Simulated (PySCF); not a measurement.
Gas-phase reaction: SiH2(NH2)2 + Si2N + 3 H = 3 H2SiNH

Method: PySCF energies (xtb for GFN2) plus ideal-gas RRHO corrections (1 bar). † marks an energy on the PBE0/def2-TZVP geometry and frequencies; other levels use their own. 6-31G* has spherical d functions here. Open shells (unrestricted): Si2N (multiplicity 2, electronic degeneracy 4), H (multiplicity 2); the rest are closed-shell singlets. GFN2 has no spin-polarisation term. Spin-orbit splitting is ignored; it lowers the true energy and changes the entropy of Si2N. B3LYP is the form with VWN-RPA correlation. No R ln 2 is added for the mirror-image form of SiH2(NH2)2. SiH2(NH2)2, H2SiNH: computed as isolated molecules; such fragments, hydroxides, amides, oligomers or adducts are transient or little studied in the gas. The harmonic model lacks anharmonicity and excited electronic states, which grow with temperature; levels with a mode under 35 cm⁻¹ are left out. Internal rotation in SiH2(NH2)2 is treated as a harmonic vibration of one conformer, which makes the entropy rough.

ΔH° and ΔS° at 298 K: B3LYP/6-31G* -381 kJ, -152 J/K; B3LYP/def2-TZVP† -402 kJ, -156 J/K; GFN2-xTB -983 kJ, -155 J/K.

With the heat capacities included, give log10 K (1 bar) at 500, 800, 1200, 1400, 2500 K from B3LYP/6-31G*, B3LYP/def2-TZVP†, GFN2-xTB.


| T (K) | B3LYP/6-31G* | B3LYP/def2-TZVP† | GFN2-xTB |
|---|---|---|---|
| 500 | 31.5 | 33.6 | 94.3 |
| 800 | 16.1 | 17.3 | 55.4 |
| 1200 | 7.4 | 8.1 | 33.6 |
| 1400 | 4.9 | 5.5 | 27.3 |
| 2500 | -1.9 | -1.7 | 10.6 |
